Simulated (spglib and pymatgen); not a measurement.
TePdI2: one structure

This cell was written in a non-standard basis with a shifted origin.

```
CELL_PARAMETERS angstrom
      0.27159    -8.73959     3.12978
     -7.43533     6.70015     1.86369
     -6.37794   -11.55945     3.78363
ATOMIC_POSITIONS crystal
  I  0.12939 0.49056 0.64150
  I  0.90310 0.33325 0.47100
  I  0.14635 0.77722 0.28818
  I  0.37264 0.93453 0.45868
  Pd 0.91830 0.39785 0.95238
  Pd 0.35744 0.86993 0.97730
  Te 0.60684 0.29591 0.30768
  Te 0.66890 0.97187 0.62200
```

Problem. What is the symmetry of this crystal? Give space group, standard cell and sites.

Solution. Triclinic, point group -1, Pearson symbol aP8; the primitive cell holds 8 atoms. Sites, in one of the equivalent choices of origin:

Space group P-1 (No. 2); a = 4.4391 Å, b = 7.2523 Å, c = 9.2871 Å, α = 68.32°, β = 80.76°, γ = 82.76°

| atom | site | symmetry | x | y | z |
|---|---|---|---|---|---|
| Te | 2i | 1 | 0.1620 | 0.5049 | 0.1498 |
| Pd | 2i | 1 | 0.2640 | 0.2515 | 0.0040 |
| I | 2i | 1 | 0.3567 | 0.0333 | 0.8115 |
| I | 2i | 1 | 0.1994 | 0.7055 | 0.5720 |

Structure: Materials Project mp-573321, relaxed with DFT. Worked out with spglib and pymatgen to 0.01 Å.
